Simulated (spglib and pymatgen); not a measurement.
Space group F-43m (No. 216); a = 7.092 Å, b = 7.092 Å, c = 7.092 Å, α = 90.00°, β = 90.00°, γ = 90.00°

| atom | site | symmetry | x | y | z |
|---|---|---|---|---|---|
| Pr | 4d | -43m | 0.7500 | 0.7500 | 0.7500 |
| Cd | 4b | -43m | 0.5000 | 0.5000 | 0.5000 |
| Ni | 16e | .3m | 0.1265 | 0.1265 | 0.1265 |

### Question
What layers does a cut along (211) meet, and what is the surface unit cell?

### Answer
Surface mesh 5.015 Å × 12.284 Å, angle 90.0°, area 61.61 Å². The stacking repeats (up to a lateral shift) every 1.448 Å. Layers (atoms within 0.1 Å grouped), per mesh:

```tsv
layer	height (Å)	atoms	gap to next (Å)
1	0.00	Ni2 Cd Pr	0.71
2	0.72	Ni2	0.74
```

Coordinates from mp-1077088 of the Materials Project (computed, not measured). By spglib and pymatgen, symprec 0.01 Å.
